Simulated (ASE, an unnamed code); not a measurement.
# In2Si2O7 with scattered vacancies (77 atoms): geometry optimisation

How does In2Si2O7 with scattered vacancies (77 atoms) relax, and what do bonds, charges and levels look like afterwards?

Method: Kohn-Sham DFT, PBE, PAW (set soft_2), plane waves, in the unnamed code.

### 1. Set-up

The cell holds 77 atoms: 14 In, 14 Si and 49 O. Its edges and angles: a = 13.252 Å, b = 8.604 Å, c = 9.414 Å, α = 90.0°, β = 102.9°, γ = 90.0°. It derives from In2Si2O7 (C2/m, COD entry), repeated 2×1×2. C2/m (COD entry) In2Si2O7 (cell 6.626, 8.604, 4.707, 90, 102.9, 90), 2 x 1 x 2 conventional cells, 2 In, 2 Si, 7 O removed at random; not relaxed, displaced by a Gaussian of 0.02 Å.

### 2. Single point at the start

A single point comes first, to see the forces before anything moves.

Contents of input.yaml:

```yaml
crystal:
  lattice:
    - [13.252, 0.0, 0.0]
    - [0.0, 8.604, 0.0]
    - [-2.10808, 0.0, 9.17493]
  atoms:
    - { symbol: In, position: [0.24888, 0.80583, 0.0038] }
    - { symbol: In, position: [0.00104, 0.30273, 0.00441] }
    - { symbol: In, position: [0.0013, 0.68922, 0.00054] }
    - { symbol: Si, position: [0.11238, 0.00601, 0.20512] }
    - { symbol: Si, position: [0.3914, 0.99597, 0.29612], spin: 0.6 }
    - { symbol: Si, position: [0.35817, 0.4975, 0.20311] }
    - { symbol: Si, position: [0.13966, 0.50283, 0.29581], spin: 0.6 }
    - { symbol: O, position: [0.00221, 0.00192, 0.25443], spin: 0.6 }
    - { symbol: O, position: [0.25049, 0.49995, 0.25194], spin: 0.6 }
    - { symbol: O, position: [0.19322, 0.99985, 0.36117] }
    - { symbol: O, position: [0.44543, 0.49901, 0.35565] }
    - { symbol: O, position: [0.05497, 0.49663, 0.14215] }
    - { symbol: O, position: [0.11952, 0.1573, 0.1119], spin: 0.6 }
    - { symbol: O, position: [0.38254, 0.15563, 0.39002] }
    - { symbol: O, position: [0.36776, 0.65597, 0.11008], spin: 0.6 }
    - { symbol: O, position: [0.383, 0.84473, 0.3919] }
    - { symbol: O, position: [0.11592, 0.84345, 0.10901] }
    - { symbol: O, position: [0.12914, 0.34238, 0.38898] }
    - { symbol: O, position: [0.36987, 0.34054, 0.10939], spin: 0.6 }
    - { symbol: In, position: [0.24725, 0.80674, 0.49358], spin: 0.6 }
    - { symbol: In, position: [0.00081, 0.30455, 0.49837] }
    - { symbol: In, position: [0.25119, 0.18882, 0.49484] }
    - { symbol: In, position: [0.99722, 0.68915, 0.50097], spin: 0.6 }
    - { symbol: Si, position: [0.35803, 0.5029, 0.70228], spin: 0.6 }
    - { symbol: Si, position: [0.14173, 0.49944, 0.79125], spin: 0.6 }
    - { symbol: O, position: [0.00017, 0.00074, 0.75204], spin: 0.6 }
    - { symbol: O, position: [0.24742, 0.5013, 0.75133], spin: 0.6 }
    - { symbol: O, position: [0.19644, 0.99834, 0.864], spin: 0.6 }
    - { symbol: O, position: [0.3063, 0.99716, 0.63991], spin: 0.6 }
    - { symbol: O, position: [0.11563, 0.15428, 0.60888], spin: 0.6 }
    - { symbol: O, position: [0.38253, 0.15578, 0.89365], spin: 0.6 }
    - { symbol: O, position: [0.13191, 0.65699, 0.89352] }
    - { symbol: O, position: [0.38232, 0.83967, 0.8906], spin: 0.6 }
    - { symbol: O, position: [0.11632, 0.84381, 0.61007], spin: 0.6 }
    - { symbol: O, position: [0.13123, 0.34262, 0.88748], spin: 0.6 }
    - { symbol: O, position: [0.3687, 0.34609, 0.6145] }
    - { symbol: In, position: [0.74796, 0.80922, 0.99882] }
    - { symbol: In, position: [0.50068, 0.31072, 0.99671] }
    - { symbol: In, position: [0.74992, 0.19024, 0.00117] }
    - { symbol: Si, position: [0.61003, 0.00144, 0.2053] }
    - { symbol: Si, position: [0.88827, 0.00215, 0.29446] }
    - { symbol: Si, position: [0.86016, 0.49875, 0.20411] }
    - { symbol: Si, position: [0.6376, 0.49871, 0.29393] }
    - { symbol: O, position: [0.499, 0.00106, 0.2529], spin: 0.6 }
    - { symbol: O, position: [0.75124, 0.4995, 0.24894], spin: 0.6 }
    - { symbol: O, position: [0.69307, 0.00216, 0.36256] }
    - { symbol: O, position: [0.80399, 0.00123, 0.14002] }
    - { symbol: O, position: [0.94449, 0.50008, 0.35792] }
    - { symbol: O, position: [0.55514, 0.50148, 0.14154], spin: 0.6 }
    - { symbol: O, position: [0.61769, 0.15743, 0.11254] }
    - { symbol: O, position: [0.88076, 0.15625, 0.39168] }
    - { symbol: O, position: [0.86694, 0.65709, 0.11157] }
    - { symbol: O, position: [0.63241, 0.65508, 0.38858] }
    - { symbol: O, position: [0.8814, 0.8406, 0.39028] }
    - { symbol: O, position: [0.61644, 0.84388, 0.1103], spin: 0.6 }
    - { symbol: O, position: [0.63188, 0.34845, 0.39347] }
    - { symbol: O, position: [0.86583, 0.34842, 0.10933] }
    - { symbol: In, position: [0.7508, 0.80854, 0.50002] }
    - { symbol: In, position: [0.49855, 0.30194, 0.50043] }
    - { symbol: In, position: [0.74945, 0.1947, 0.49943] }
    - { symbol: In, position: [0.50197, 0.69363, 0.50404] }
    - { symbol: Si, position: [0.6092, 0.99907, 0.70349], spin: 0.6 }
    - { symbol: Si, position: [0.88824, 0.9988, 0.7948] }
    - { symbol: Si, position: [0.86109, 0.50064, 0.71012], spin: 0.6 }
    - { symbol: Si, position: [0.64034, 0.49716, 0.79224] }
    - { symbol: O, position: [0.74889, 0.49996, 0.7526], spin: 0.6 }
    - { symbol: O, position: [0.6929, 0.0015, 0.85644] }
    - { symbol: O, position: [0.80359, 0.0004, 0.6408] }
    - { symbol: O, position: [0.55271, 0.49642, 0.6397] }
    - { symbol: O, position: [0.61848, 0.15243, 0.60804] }
    - { symbol: O, position: [0.88207, 0.15765, 0.89202] }
    - { symbol: O, position: [0.86827, 0.65249, 0.61376] }
    - { symbol: O, position: [0.6287, 0.65686, 0.89046], spin: 0.6 }
    - { symbol: O, position: [0.88155, 0.84205, 0.8899] }
    - { symbol: O, position: [0.61705, 0.84567, 0.61015] }
    - { symbol: O, position: [0.63215, 0.34294, 0.89354] }
    - { symbol: O, position: [0.86576, 0.33902, 0.60655] }
magnetization:
  spin_polarized: true
kpoints:
  mp_grid: { grid: [1, 2, 2] }
hamiltonian:
  xc: pbe
scf:
  occupations: { method: fermi_dirac, width: 0.025 }
  lower_state_search: "off"
output:
  forces: true
  stress: true
  populations: true
  dos:
    method: { smearing: { sigma: 0.1 } }
    de: 0.1
    projected: { site_lists: { In: [In], O: [O], Si: [Si] } }
  eigenvalues: true
```

Launch:

```sh
$ dft run input.yaml --threads 4 --pin off --max-ram 8192MiB --backend cpu --events-out ev --progress --plain --runs-dir out
```

Numbers of over 12 decimals in the logs are rounded to 6 here.

Output:

```text
Engine: dft, aarch64-unknown-linux-gnu
Pseudopotentials: kind: paw
Pseudopotential: In, paw, valence charge 13, recommended cutoff 420 eV (normal), In.paw
Pseudopotential: Si, paw, valence charge 4, recommended cutoff 420 eV (normal), Si.paw
Pseudopotential: O, paw, valence charge 6, recommended cutoff 420 eV (normal), O.paw
[... 5 lines on functional and potentials left out ...]
Crystal: 77 atoms, lattice volume = 1046.127 Å³
Basis set: ecut = 420 eV, 20497 PW (Γ), exchange–correlation on 180×120×128 points (8 copies of the dense FFT grid, shifted against one another)
Bands: 352, of which v1, the nominal top of the filled ones, is band 266 counted from 1 (265 counted from 0)
Symmetry: 1 space group operations
Space group: P1 (ITA 1), of the structure as read, at distance tolerance 1.0e-4 Å
Magnetic group: BNS 1.1 (UNI 1), of the structure as read, at distance tolerance 1.0e-4 Å
k-points: 4
[... 7 lines on functional and potentials left out ...]
Initial density: superposition of atomic densities (chi_scale 0.1, normalization cell, long waves kept (reshape's long-wave potential 0.91 eV rms))
Starting moments: Σ|m| = 16.8 μB on 28 of 77 sites
Initial wavefunctions: pseudopotential atomic-orbital guess
Functional: x = pbe(κ = 0.804, μ = 0.219515), c = pbe(β = 0.066725)
SCF iter   1: F=—  HF=-115115.971301 eV  |F-HF|=—  |Δ(HF+E_count)|=         —  Δρ=7.85e-2 (↑6.63e-2 ↓7.85e-2)  dr2=3.78e2  dr2_m=4.93e0  M=2.942 μB ∫|m|=4.945 μB  β_m=0.30  ethr=3.10e-3  ⟨swp⟩=6.0  Hψ=12176  notcnv=0  defer=151
preconditioner: auto → Kerker (q_TF=auto, 2.438 Å⁻¹)  [metal: Δε(μ)=0.031 eV  Ē_g=16.764 eV  σ=0.025 eV  W_gap=0.29  n_scr=262 (ndim 8)  ℏωp=26.5 eV  f_vac=0.024  D(μ)=12.27/eV (n_scr^D=44)]
spin=Collinear: Kerker preconditioning applied to the charge; magnetization (m = ρ↑ − ρ↓) channel mixes plain (no charge-response kernel on spin).
SCF iter   2: F=—  HF=-115098.825544 eV  |F-HF|=—  |Δ(HF+E_count)|=    1.71e1  Δρ=6.84e-2 (↑4.48e-2 ↓6.84e-2)  dr2=1.46e2  dr2_m=4.34e0  M=6.142 μB ∫|m|=7.515 μB  β_m=0.30  ethr=3.10e-3  ⟨swp⟩=3.2  Hψ=5656  notcnv=0  defer=581
preconditioner: auto → Resta (q_TF=auto, 2.438 Å⁻¹)  ε∞=3.6  [insulator: Δε(μ)=0.074 eV  Ē_g=16.397 eV  σ=0.025 eV  W_gap=0.63  n_scr=262 (ndim 8)  ℏωp=26.5 eV  f_vac=0.019  D(μ)=11.77/eV (n_scr^D=44)  ε∞_Penn≈3.6]
spin=Collinear: Resta preconditioning applied to the charge; magnetization (m = ρ↑ − ρ↓) channel mixes plain (no charge-response kernel on spin).
SCF iter   3: F=—  HF=-115084.847977 eV  |F-HF|=—  |Δ(HF+E_count)|=    1.40e1  Δρ=4.50e-2 (↑2.46e-2 ↓4.50e-2)  dr2=5.86e1  dr2_m=3.95e0  M=5.389 μB ∫|m|=6.555 μB  β_m=0.30  ethr=3.10e-3  ⟨swp⟩=3.0  Hψ=5228  notcnv=0  defer=584
SCF iter   4: F=—  HF=-115080.121316 eV  |F-HF|=—  |Δ(HF+E_count)|=    4.73e0  Δρ=3.30e-2 (↑2.12e-2 ↓3.30e-2)  dr2=4.34e1  dr2_m=1.76e0  M=5.560 μB ∫|m|=6.516 μB  β_m=0.30  ethr=3.10e-3  ⟨swp⟩=3.1  Hψ=7153  notcnv=0  defer=586
SCF iter   5: F=—  HF=-115081.896828 eV  |F-HF|=—  |Δ(HF+E_count)|=    1.78e0  Δρ=4.60e-2 (↑2.40e-2 ↓4.60e-2)  dr2=9.30e1  dr2_m=2.25e0  M=5.351 μB ∫|m|=6.216 μB  β_m=0.30  ethr=3.10e-3  ⟨swp⟩=2.9  Hψ=4212  notcnv=0  defer=586
SCF iter   6: F=—  HF=-115078.940878 eV  |F-HF|=—  |Δ(HF+E_count)|=    2.96e0  Δρ=2.30e-2 (↑1.63e-2 ↓2.30e-2)  dr2=1.58e1  dr2_m=1.43e0  M=6.038 μB ∫|m|=6.793 μB  β_m=0.30  ethr=3.10e-3  ⟨swp⟩=2.4  Hψ=5113  notcnv=0  defer=580
SCF iter   7: F=—  HF=-115078.587546 eV  |F-HF|=—  |Δ(HF+E_count)|=   3.53e-1  Δρ=2.29e-2 (↑1.19e-2 ↓2.29e-2)  dr2=7.24e0  dr2_m=2.01e0  M=6.380 μB ∫|m|=7.202 μB  β_m=0.30  ethr=2.96e-3  ⟨swp⟩=2.0  Hψ=4086  notcnv=0  defer=580
SCF iter   8: F=—  HF=-115078.903045 eV  |F-HF|=—  |Δ(HF+E_count)|=   3.15e-1  Δρ=2.13e-2 (↑9.24e-3 ↓2.13e-2)  dr2=8.92e0  dr2_m=1.33e0  M=7.664 μB ∫|m|=8.246 μB  β_m=0.30  ethr=1.36e-3  ⟨swp⟩=2.0  Hψ=3265  notcnv=0  defer=595
SCF iter   9: F=—  HF=-115078.898839 eV  |F-HF|=—  |Δ(HF+E_count)|=   4.21e-3  Δρ=1.63e-2 (↑5.66e-3 ↓1.63e-2)  dr2=3.56e0  dr2_m=9.53e-1  M=7.525 μB ∫|m|=8.162 μB  β_m=0.30  ethr=1.36e-3  ⟨swp⟩=2.1  Hψ=2617  notcnv=0  defer=595
SCF iter  10: F=—  HF=-115078.921495 eV  |F-HF|=—  |Δ(HF+E_count)|=   2.27e-2  Δρ=1.04e-2 (↑4.20e-3 ↓1.04e-2)  dr2=1.28e0  dr2_m=4.01e-1  M=7.078 μB ∫|m|=7.797 μB  β_m=0.30  ethr=6.69e-4  ⟨swp⟩=1.9  Hψ=2670  notcnv=0  defer=589
[...]
spin-set hold released at iteration 11 (site moments contracting): the magnetisation degrees of freedom join the quasi-Newton model from the next iteration; the mixer history was flushed
[...]
SCF iter  35: F=—  HF=-115079.095804 eV  |F-HF|=—  |Δ(HF+E_count)|=   4.97e-6  Δρ=4.05e-5 (↑2.15e-5 ↓4.05e-5)  dr2=3.50e-5  dr2_m=5.10e-6  M=7.216 μB ∫|m|=8.804 μB  β_m=0.37  ethr=1.25e-8  ⟨swp⟩=2.0  Hψ=4079  notcnv=0  defer=586
SCF iter  36: F=—  HF=-115079.095805 eV  |F-HF|=—  |Δ(HF+E_count)|=   1.14e-6  Δρ=3.49e-5 (↑1.38e-5 ↓3.49e-5)  dr2=2.54e-5  dr2_m=3.58e-6  M=7.217 μB ∫|m|=8.806 μB  β_m=0.36  ethr=6.57e-9  ⟨swp⟩=2.0  Hψ=2375  notcnv=0  defer=586
SCF iter  37: F=—  HF=-115079.095805 eV  |F-HF|=—  |Δ(HF+E_count)|=   3.22e-7  Δρ=1.76e-5 (↑9.79e-6 ↓1.76e-5)  dr2=4.70e-6  dr2_m=1.24e-6  M=7.218 μB ∫|m|=8.806 μB  β_m=0.47  ethr=4.78e-9  ⟨swp⟩=1.5  Hψ=2241  notcnv=0  defer=586
SCF iter  38: F=—  HF=-115079.095808 eV  |F-HF|=—  |Δ(HF+E_count)|=   2.35e-6  Δρ=2.98e-5 (↑7.36e-6 ↓2.98e-5)  dr2=1.89e-5  dr2_m=1.95e-6  M=7.218 μB ∫|m|=8.807 μB  β_m=0.47  ethr=8.83e-10  ⟨swp⟩=2.0  Hψ=4082  notcnv=0  defer=586
SCF iter  39: F=—  HF=-115079.095808 eV  |F-HF|=—  |Δ(HF+E_count)|=   2.54e-7  Δρ=2.16e-5 (↑6.00e-6 ↓2.16e-5)  dr2=8.85e-6  dr2_m=1.09e-6  M=7.219 μB ∫|m|=8.809 μB  β_m=0.38  ethr=8.83e-10  ⟨swp⟩=2.0  Hψ=4045  notcnv=0  defer=586
SCF iter  40: F=—  HF=-115079.095808 eV  |F-HF|=—  |Δ(HF+E_count)|=   2.98e-7  Δρ=7.01e-6 (↑4.95e-6 ↓7.01e-6)  dr2=1.08e-6  dr2_m=2.09e-7  M=7.218 μB ∫|m|=8.807 μB  β_m=0.39  ethr=8.83e-10  ⟨swp⟩=2.0  Hψ=2840  notcnv=0  defer=586
SCF iter  41: F=—  HF=-115079.095808 eV  |F-HF|=—  |Δ(HF+E_count)|=   3.31e-7  Δρ=5.99e-6 (↑4.50e-6 ↓5.99e-6)  dr2=9.43e-7  dr2_m=1.54e-7  M=7.219 μB ∫|m|=8.809 μB  β_m=0.38  ethr=2.03e-10  ⟨swp⟩=2.0  Hψ=4082  notcnv=0  defer=586
SCF iter  42: F=—  HF=-115079.095808 eV  |F-HF|=—  |Δ(HF+E_count)|=   1.34e-7  Δρ=6.97e-6 (↑2.18e-6 ↓6.97e-6)  dr2=9.59e-7  dr2_m=1.13e-7  M=7.219 μB ∫|m|=8.809 μB  β_m=0.30  ethr=1.77e-10  ⟨swp⟩=2.0  Hψ=3243  notcnv=0  defer=586
SCF iter  43: F=—  HF=-115079.095808 eV  |F-HF|=—  |Δ(HF+E_count)|=   1.30e-8  Δρ=3.44e-6 (↑1.97e-6 ↓3.44e-6)  dr2=2.29e-7  dr2_m=4.29e-8  M=7.219 μB ∫|m|=8.809 μB  β_m=0.31  ethr=1.77e-10  ⟨swp⟩=2.0  Hψ=3197  notcnv=0  defer=586
SCF iter  44: F=-115079.095808 eV  HF=-115079.095808 eV  |F-HF|=2.66e-8  |Δ(HF+E_count)|=   3.15e-8  Δρ=1.87e-6 (↑8.33e-7 ↓1.87e-6)  dr2=4.72e-8  dr2_m=1.05e-8  M=7.219 μB ∫|m|=8.809 μB  ethr=1.88e-11  ⟨swp⟩=12.6  Hψ=16064  notcnv=0
SCF 1 converged in 44 iterations: F = -115079.095808 eV  dr2 = 4.72e-8
  greatest PAW one-centre occupation: 0.990 electrons in one spin orbital (limit 2), on the In atom at site 38 (counted from 0), in its partial waves of l = 2
SCF converged after 44 iterations
Magnetization: 7.2191 μB (269.6096 up, 262.3904 down)
Absolute magnetization: 8.8186 μB (∫|ρ↑−ρ↓|, with the PAW one-centre terms)
Spin contamination: 0.5573 ħ² per cell (⟨S²⟩ above its minimum at these occupations)
Per-site moments (μB) at R_I (Å): [(0.000479093, 0.865251), (-0.00257196, 0.859675), (-0.0052712, 0.866856), (6.52798377262691e-5, 0.653613), (0.036852, 0.647051), [...]
Free energy (F): -115079.095808 eV
Harris-Foulkes:  -115079.095808 eV  (|F-HF|=2.66e-8)
Internal energy: -115079.056247 eV  (E = F + TS)
E sigma→0 (E₀):  -115079.076027 eV
Entropy (-TS):   -0.039562 eV (-0.514 meV/atom)
Fermi energy:    6.186239 eV
--- Per-component energies (eV) ---
  E_band       = -1587.958948
  E_kinetic    = 12669.623611
  E_local      = -41676.544685  (includes V_loc(G=0)·N_el)
  E_nonlocal   = 7903.299645
  E_hartree    = 16159.110125
  E_xc         = -7376.793515
  E_vxc        = -6629.740937  (∫ρ·V_xc dr)
  E_paw        = -73191.099437  (= ΣΔE_a)
  E_vpaw       = -6172.936775  (= ΣTr[D̂ρ^β])
  E_aug_tail   = 0.121122  (compensation charges beyond the density's cutoff)
  E_ewald      = -29566.773113
  E_smearing   = -0.039562  (= −TS)
  E_closure    = 0.000000  (closes the sum)
  Σ components = -115079.095808   (vs F -115079.095808, Δ=0.00e0)
--- Forces (eV/Å), atoms counted from 1 ---
  atom   1  In     1.36026588     0.18976006    -0.17052510
  atom   2  In     1.81432321    -1.00048497    -0.62871336
  atom   3  In    -0.41487670     0.62882170    -0.50551156
  atom   4  Si    -1.64795489    -0.20519402    -1.07866275
  atom   5  Si     0.04661765     1.45195189     0.39163774
  atom   6  Si     2.17581650    -0.22095744    -2.37961035
  atom   7  Si     0.98550572    -0.99940272     0.30918162
  atom   8  O     -0.93810197    -0.22460178     0.14103044
  atom   9  O     -1.84498343     0.08698855     0.85342541
  atom  10  O      1.05568143    -0.40398783    -0.97463343
  atom  11  O      0.02410326     0.26205978     1.87530870
  atom  12  O     -0.45279932     0.85126988    -0.29363477
  atom  13  O     -0.07145171     0.31505150     0.03297469
  atom  14  O     -0.33237851    -0.49131650    -0.54216981
[...]
atom  76  O     -0.13282585    -0.00565600    -1.01860958
  atom  77  O      0.54917914     1.88823041     1.44609701
  max |Σ_I F_I| component: 8.16e-5 eV/Å
--- Stress (GPa, compression-positive) ---
        4.517169       0.487327       0.164634
        0.487327       3.863698      -0.922741
        0.164630      -0.922739       3.863247
  P = ⅓ Tr σ = 4.0814 GPa (40.814 kbar)
--- Band table (eV; the first three rows and the last of 8) ---
  k-point 0 ↑: bands = ["-14.7562", "-14.6271", "-14.5004", "-14.3691", [... 336 levels ...], "15.6750", "15.6920", "15.7703", "15.8154", "15.8175", "15.8793", "15.9196", "15.9613", "16.0481", "16.0981", "16.1571", "16.1854"]
[...]
--- Löwdin populations: 77 sites ---
  site symbol       q [e]    m [muB]
     0     In     11.8874    -0.0256
     1     In     11.8358    -0.0232
     2     In     11.8550    -0.0407
[...]
76      O      6.7304    -0.0229
  spilling = 0.007279 (of n_electrons = 532.000000)
```

Elapsed: 4.1 min, on 4 threads of Arm Neoverse V2, shared host; peak memory 7 GiB; 16 min of CPU time.

Read from the output:

```yaml
free_energy: -115079.0958 eV
free_energy_per_atom: -1494.5337 eV/atom
scf_cycles: 44
pressure: 4.081 GPa
r_m_s_force_component: 1.066 eV/Å
longest_force: 5.804 eV/Å
fermi_energy: 6.186 eV
levels_partly_filled_by_over_2_per_cent: 12
total_moment: 7.219 μB
absolute_moment: 8.819 μB
spilling_of_the_projection: 0.007279
```

The r.m.s. force component of 1.1 eV/Å and the pressure of 4.1 GPa set the starting point.

Neighbours are counted within 2.68 Å (O-In), 2.08 Å (O-Si).

Length of the force by element and coordination:

```csv
element,coordination,atoms,mean length of the force (eV/Å),spread,least,most
In,all,14,1.68,0.558,0.907,2.77
In,4,2,1.98,0.0612,1.92,2.04
In,5,6,1.67,0.435,0.907,2.17
In,6,6,1.58,0.706,0.928,2.77
O,all,49,1.26,0.760,0.255,3.67
O,1,4,0.426,0.095,0.295,0.550
O,2,16,1.55,0.953,0.323,3.67
O,3,29,1.22,0.572,0.255,2.44
Si,all,14,2.52,1.31,1.09,5.80
Si,2,1,1.09,0,1.09,1.09
Si,3,5,2.57,1.64,1.44,5.80
Si,4,8,2.66,1.01,1.37,4.89
```

[end of part 1 of 2]

[Logs are printed without paths, hosts, clocks, repeated set-up lines and the standing remarks that a program may print on its own settings, such as how far it seeks lower states.]

[Hosts, paths, dates, database ids (printed as entryN), source tags and the programs' standing remarks are cut or masked in the printed files.]
